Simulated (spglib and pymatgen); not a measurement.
## Mg$_{2}$SiNi$_{3}$ in R-3m

Space group R-3m, hexagonal axes (No. 166); a = b = 4.949 Å, c = 10.965 Å, α = β = 90.00°, γ = 120.00°

```tsv
atom	site	symmetry	x	y	z
Mg	6c	3m	0.0000	0.0000	0.1253
Si	3b	-3m	0.0000	0.0000	0.5000
Ni	9e	.2/m	0.0000	0.5000	0.0000
```

The cell is strained by +2 % along [111]; perpendicular directions and fractional coordinates are kept.

Question: Which space group has the crystal after this change?

Answer: Triclinic, point group -1 (order 2, from 12), Pearson symbol aP6. Sites in one of the equivalent settings:

Space group P-1 (No. 2); a = 4.6625 Å, b = 4.6873 Å, c = 4.7209 Å, α = 63.53°, β = 63.90°, γ = 63.97°

```csv
atom,site,symmetry,x,y,z
Mg,2i,1,0.1253,0.1253,0.1253
Si,1h,-1,0.5000,0.5000,0.5000
Ni,1g,-1,0.0000,0.5000,0.5000
Ni,1e,-1,0.5000,0.5000,0.0000
Ni,1f,-1,0.5000,0.0000,0.5000
```

Structure: Materials Project mp-15779, relaxed with DFT. (spglib and pymatgen; tolerance 0.01 Å.)
